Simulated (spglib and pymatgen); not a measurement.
```
CELL_PARAMETERS angstrom
      4.99930    -4.57723     0.00000
      4.99930     4.57723     0.00000
     -1.63995     0.00000     5.16735
ATOMIC_POSITIONS crystal
  Na 0.69974 0.30026 0.75000
  Na 0.30026 0.69974 0.25000
  Sc 0.10557 0.89443 0.75000
  Sc 0.89443 0.10557 0.25000
  Si 0.62290 0.79626 0.75525
  Si 0.37710 0.20374 0.24475
  Si 0.20374 0.37710 0.74475
  Si 0.79626 0.62290 0.25525
  O  0.64676 0.65480 0.97578
  O  0.35324 0.34520 0.02422
  O  0.34520 0.35324 0.52422
  O  0.65480 0.64676 0.47578
  O  0.39273 0.88643 0.69604
  O  0.60727 0.11357 0.30396
  O  0.11357 0.60727 0.80396
  O  0.88643 0.39273 0.19604
  O  0.96059 0.80299 0.35449
  O  0.03941 0.19701 0.64551
  O  0.19701 0.03941 0.14551
  O  0.80299 0.96059 0.85449
```

Problem. Convert this structure to an XYZ file.

Solution. 
```xyz
20
Lattice="4.9993 -4.5772 0.0000 4.9993 4.5772 0.0000 -1.6400 0.0000 5.1673" Properties=species:S:1:pos:R:3 pbc="T T T"
Na     3.7693    -1.8285     3.8755
Na     4.5893     1.8285     1.2918
Sc     3.7693     3.6108     3.8755
Sc     4.5893    -3.6108     1.2918
Si     5.8562     0.7935     3.9026
Si     2.5024    -0.7935     1.2647
Si     1.6824     0.7935     3.8484
Si     6.6762    -0.7935     1.3190
O      4.9066     0.0368     5.0422
O      3.4520    -0.0368     0.1252
O      2.6320     0.0368     2.7088
O      5.7266    -0.0368     2.4585
O      5.2534     2.2598     3.5967
O      3.1052    -2.2598     1.5707
O      2.2852     2.2598     4.1543
O      6.0734    -2.2598     1.0130
O      8.2353    -0.7214     1.8318
O      0.1233     0.7214     3.3356
O      0.9433    -0.7214     0.7519
O      7.4153     0.7214     4.4154
```

Structure: Materials Project mp-7074, relaxed with DFT. By spglib and pymatgen, symprec 0.01 Å.
